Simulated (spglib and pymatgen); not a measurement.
## KHfCuF7: one structure

Space group Cmcm (No. 63); a = 8.2424 Å, b = 12.6863 Å, c = 10.0022 Å, α = 90.00°, β = 90.00°, γ = 90.00°

```json
[
 {"atom": "K", "site": "8g", "symmetry": "..m", "x": "0.2631", "y": "0.0997", "z": "0.2500"},
 {"atom": "Hf", "site": "8f", "symmetry": "m..", "x": "0.0000", "y": "0.1334", "z": "0.5693"},
 {"atom": "Cu", "site": "8f", "symmetry": "m..", "x": "0.0000", "y": "0.3642", "z": "0.0712"},
 {"atom": "F", "site": "8f", "symmetry": "m..", "x": "0.0000", "y": "0.7077", "z": "0.1115"},
 {"atom": "F", "site": "8g", "symmetry": "..m", "x": "0.3599", "y": "0.3655", "z": "0.2500"},
 {"atom": "F", "site": "16h", "symmetry": "1", "x": "0.2681", "y": "0.3728", "z": "0.0140"},
 {"atom": "F", "site": "8f", "symmetry": "m..", "x": "0.0000", "y": "0.2205", "z": "0.1146"},
 {"atom": "F", "site": "8f", "symmetry": "m..", "x": "0.0000", "y": "0.0253", "z": "0.1128"},
 {"atom": "F", "site": "4c", "symmetry": "m2m", "x": "0.0000", "y": "0.4220", "z": "0.2500"},
 {"atom": "F", "site": "4b", "symmetry": "2/m..", "x": "0.0000", "y": "0.5000", "z": "0.0000"}
]
```

Primitive lattice vectors (Å):
```
 4.1212  -6.3432   0.0000
 4.1212   6.3432   0.0000
 0.0000   0.0000  10.0022
```

Task: Give the reciprocal lattice vectors (with 2π) and the volume of the Brillouin zone.

Result: rows in 1/Å:
```
 0.7623  -0.4953   0.0000
 0.7623   0.4953   0.0000
 0.0000   0.0000   0.6282
```

Zone volume 0.4743 Å⁻³.

Task: Reduce the Γ-centred 7×7×5 Monkhorst–Pack mesh by symmetry and time reversal: how many points are left?

Result: 48 of 245.

Coordinates from mp-561312 of the Materials Project (computed, not measured). Analysis: spglib and pymatgen, 0.01 Å.
